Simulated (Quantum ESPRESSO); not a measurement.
Rb$_{2}$NaYF$_{6}$, space group Fm-3m (No. 225):

```yaml
crystal:
  lattice:
    - [0.00000, 4.51342, 4.51342]
    - [4.51342, 0.00000, 4.51342]
    - [4.51342, 4.51342, 0.00000]
  atoms:
    - { symbol: Rb, position: [0.75000, 0.75000, 0.75000] }
    - { symbol: Rb, position: [0.25000, 0.25000, 0.25000] }
    - { symbol: Na, position: [0.50000, 0.50000, 0.50000] }
    - { symbol: Y, position: [0.00000, 0.00000, 0.00000] }
    - { symbol: F, position: [0.75750, 0.24250, 0.24250] }
    - { symbol: F, position: [0.24250, 0.75750, 0.75750] }
    - { symbol: F, position: [0.24250, 0.75750, 0.24250] }
    - { symbol: F, position: [0.75750, 0.24250, 0.75750] }
    - { symbol: F, position: [0.24250, 0.24250, 0.75750] }
    - { symbol: F, position: [0.75750, 0.75750, 0.24250] }
```
Geometry: a computed entry of the Materials Project; it was not checked against measured cells. It is Rb2NaYF6 in Fm-3m; whether this form has been observed was not checked. Stability against distortions was not tested. Forces on the atoms reach 0.17 eV/Å at this level. The run has no spin polarisation.

| site | Wyckoff letter | site symmetry |
|---|---|---|
| Rb | c | -43m |
| Na | b | m-3m |
| Y | a | m-3m |
| F | e | 4mm |

Cores are frozen. Against all-electron runs on small test molecules, this scheme's |Vzz| missed by −6 to +4 % (−29 % in KF) on F.

Task: Where does symmetry force the field gradient to vanish or to be axial, and what does the PAW reconstruction of the field gradient on a scalar-relativistic PBE ground state (a modified build of Quantum ESPRESSO, JTH datasets) give?

Result: 
```json
[
 {"site": "Rb", "by symmetry": "vanishes (cubic site)", "Vzz (a.u.)": "0", "η_Q": "–"},
 {"site": "Na", "by symmetry": "vanishes (cubic site)", "Vzz (a.u.)": "0", "η_Q": "–"},
 {"site": "Y", "by symmetry": "vanishes (cubic site)", "Vzz (a.u.)": "0", "η_Q": "–"},
 {"site": "F", "by symmetry": "axial, η = 0 (an axis of order 3 or more)", "Vzz (a.u.)": "0.096", "η_Q": "0.00"}
]
```
